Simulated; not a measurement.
This singlet lies 0.83 eV below the relaxed triplet at the level frozen-core CCSD(T)/cc-pVDZ // B3LYP-D3(BJ)/def2-TZVP.

A geometry relaxed with B3LYP-D3(BJ)/def2-TZVP, charge 0, multiplicity 1:

```xyz
8

C      1.6291     0.2703    -0.0149
C     -1.2782    -0.0900     0.0287
H     -0.9993    -0.9147    -0.6313
H     -1.4117     0.8035    -0.5870
Ge     0.1841     0.1845     1.3913
H      2.1721     0.9914    -0.6623
O      1.9241    -0.9143    -0.0446
H     -2.2202    -0.3307     0.5200
```

Task: Write the SMILES of this molecule.

Result: `[CH3][Ge][CH]=O`
